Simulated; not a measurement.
composition SiGe3, cell Si16Ge48, brought to this temperature after a much hotter stage, at a temperature that wasn't checked against the liquidus, so perhaps supercooled [in the run: it was liquid; mean temperature 1179 K (target 1220 K); density 4.63 g/cm³; one k-point, which a denser mesh shifts by 0.1 GPa in pressure and 0.11 eV/Å in forces]. The atoms began on random sites, so units and networks may differ from a laboratory melt's. Bonds are counted up to Ge-Ge 4.02 Å, Ge-Si 3.34 Å, Si-Si 3.50 Å.

Q: What distribution of Ge-Si-Si angles does PBE run with an electronic-structure code give?

A: mean 99°, standard deviation 33°.
```
angle (°) | p (1/°)
      1.5 |  0.0000
      4.5 |  0.0000
      7.5 |  0.0000
     10.5 |  0.0000
     13.5 |  0.0000
     16.5 |  0.0000
     19.5 |  0.0000
     22.5 |  0.0000
     25.5 |  0.0000
     28.5 |  0.0000
     31.5 |  0.0000
     34.5 |  0.0000
     37.5 |  0.0000
     40.5 | # 0.0003
     43.5 | ##### 0.0019
     46.5 | ############### 0.0056
     49.5 | ######################## 0.0091
     52.5 | ############################ 0.0104
     55.5 | ############################# 0.0108
     58.5 | ############################ 0.0104
     61.5 | ########################### 0.0100
     64.5 | ######################## 0.0089
     67.5 | ##################### 0.0080
     70.5 | ######################### 0.0092
     73.5 | ####################### 0.0086
     76.5 | ######################### 0.0093
     79.5 | ########################## 0.0096
     82.5 | ########################## 0.0095
     85.5 | ########################## 0.0098
     88.5 | ############################ 0.0103
     91.5 | ############################## 0.0112
     94.5 | ############################ 0.0103
     97.5 | ########################## 0.0098
    100.5 | ############################ 0.0104
    103.5 | ########################### 0.0100
    106.5 | ########################### 0.0099
    109.5 | ########################### 0.0099
    112.5 | ######################### 0.0094
    115.5 | ####################### 0.0087
    118.5 | ####################### 0.0084
    121.5 | ##################### 0.0080
    124.5 | ###################### 0.0083
    127.5 | #################### 0.0074
    130.5 | ################## 0.0067
    133.5 | ################### 0.0069
    136.5 | ################## 0.0067
    139.5 | ################# 0.0063
    142.5 | ################ 0.0060
    145.5 | ############## 0.0054
    148.5 | ############# 0.0050
    151.5 | ############# 0.0047
    154.5 | ############ 0.0046
    157.5 | ########## 0.0039
    160.5 | ########## 0.0036
    163.5 | ####### 0.0028
    166.5 | ####### 0.0028
    169.5 | ###### 0.0022
    172.5 | #### 0.0013
    175.5 | ## 0.0008
    178.5 | # 0.0002
```
